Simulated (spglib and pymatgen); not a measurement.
The cell below is in an arbitrary setting: basis, origin, orientation and order of atoms are not standard.

```cif
data_F6GeRb2
_chemical_formula_sum 'F6 Ge1 Rb2'
_space_group_name_H-M_alt 'P 1'
_space_group_IT_number 1
_cell_length_a 10.34012
_cell_length_b 10.34012
_cell_length_c 5.96988
_cell_angle_alpha 150.000
_cell_angle_beta 30.000
_cell_angle_gamma 146.443
loop_
_space_group_symop_operation_xyz
  'x, y, z'
loop_
_atom_site_label
_atom_site_type_symbol
_atom_site_fract_x
_atom_site_fract_y
_atom_site_fract_z
_atom_site_occupancy
F1 F 0.57416 0.27465 0.64067 1
F2 F 0.00326 0.70375 0.06977 1
F3 F 0.57416 0.70375 0.49887 1
F4 F 0.00326 0.70375 0.64067 1
F5 F 0.00326 0.27465 0.21157 1
F6 F 0.57416 0.27465 0.06977 1
Ge1 Ge 0.78871 0.48920 0.85522 1
Rb1 Rb 0.03871 0.23920 0.60522 1
Rb2 Rb 0.53871 0.73920 0.10522 1
```

Determine the space group and list the independent atoms.

Cubic, point group m-3m, Pearson symbol cF36; the primitive cell holds 9 atoms. Sites, in one of the equivalent choices of origin:

Space group Fm-3m (No. 225); a = b = c = 8.4427 Å, α = β = γ = 90.00°

```json
[
 {"atom": "Rb", "site": "8c", "symmetry": "-43m", "x": "0.2500", "y": "0.2500", "z": "0.2500"},
 {"atom": "Ge", "site": "4a", "symmetry": "m-3m", "x": "0.0000", "y": "0.0000", "z": "0.0000"},
 {"atom": "F", "site": "24e", "symmetry": "4m.m", "x": "0.0000", "y": "0.0000", "z": "0.2146"}
]
```

Coordinates from mp-8812 of the Materials Project (computed, not measured). Worked out with spglib and pymatgen to 0.01 Å.
